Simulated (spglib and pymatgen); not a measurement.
Simulated powder pattern, Co Kα, λ = 1.79026 Å (kinematic, ideal powder, no thermal factors, no anomalous dispersion; the 14 strongest lines at most, above 1 %, up to 2θ = 90°):

```
2θ (°)  I/Imax (%)
------  ----------
15.52           89
29.94           18
37.47           40
38.33          100
43.88           37
46.82           30
50.54           32
58.25          8.9
58.84           29
62.22           11
69.69          8.6
73.54           13
77.85           18
84.16           16
```

**Question.** To which candidate does the pattern belong?
(A) TePb, Fm-3m (No. 225), a = b = c = 6.5418 Å, α = β = γ = 90.00°
(B) TaC, Fm-3m (No. 225), a = b = c = 4.4678 Å, α = β = γ = 90.00°
(C) TaTe4, P4/mcc (No. 124), a = b = 6.6309 Å, c = 6.9303 Å, α = β = γ = 90.00°
(D) BeTe, F-43m (No. 216), a = b = c = 5.6629 Å, α = β = γ = 90.00°

**Answer.** C, TaTe4, P4/mcc (No. 124), a = b = 6.6309 Å, c = 6.9303 Å, α = β = γ = 90.00°

Other candidates: TaC, DFT-relaxed, Materials Project mp-1086; TePb, DFT-relaxed, Materials Project mp-19717; BeTe, DFT-relaxed, Materials Project mp-252.

Structure: Materials Project mp-22817, relaxed with DFT. Analysis: spglib and pymatgen, 0.01 Å.
